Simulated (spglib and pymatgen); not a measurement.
Simulated powder pattern, Cu Kα1, λ = 1.54056 Å (kinematic, ideal powder, no thermal factors, no anomalous dispersion; the 14 strongest lines at most, above 1 %, up to 2θ = 90°):

| 2θ (°) | I/Imax (%) |
|---|---|
| 10.98 | 33 |
| 11.73 | 35 |
| 14.97 | 23 |
| 28.85 | 19 |
| 29.46 | 100 |
| 29.75 | 54 |
| 30.21 | 47 |
| 31.08 | 36 |
| 31.24 | 61 |
| 43.36 | 22 |
| 44.53 | 34 |
| 47.78 | 21 |
| 48.75 | 27 |
| 54.75 | 17 |

To which candidate does the pattern belong?
A) KFeCl3, Pnma (No. 62), a = 8.8623 Å, b = 3.8908 Å, c = 14.2964 Å, α = β = γ = 90.00°
B) K4Fe2O5, P2₁/c (No. 14), a = 6.3821 Å, b = 5.9391 Å, c = 10.0146 Å, α = γ = 90.00°, β = 104.12°
C) KFeBr3, Pnma (No. 62), a = 9.5261 Å, b = 4.0663 Å, c = 15.0770 Å, α = β = γ = 90.00°
D) K2SnBr6, P2₁/c (No. 14), a = 7.4833 Å, b = 7.6920 Å, c = 12.8734 Å, α = γ = 90.00°, β = 125.06°

C, KFeBr3, Pnma (No. 62), a = 9.5261 Å, b = 4.0663 Å, c = 15.0770 Å, α = β = γ = 90.00°

Other candidates: K2SnBr6, DFT-relaxed, Materials Project mp-574040; K4Fe2O5, DFT-relaxed, Materials Project mp-553960; KFeCl3, DFT-relaxed, Materials Project mp-23538.

Structure: Materials Project mp-23348, relaxed with DFT. (spglib and pymatgen; tolerance 0.01 Å.)
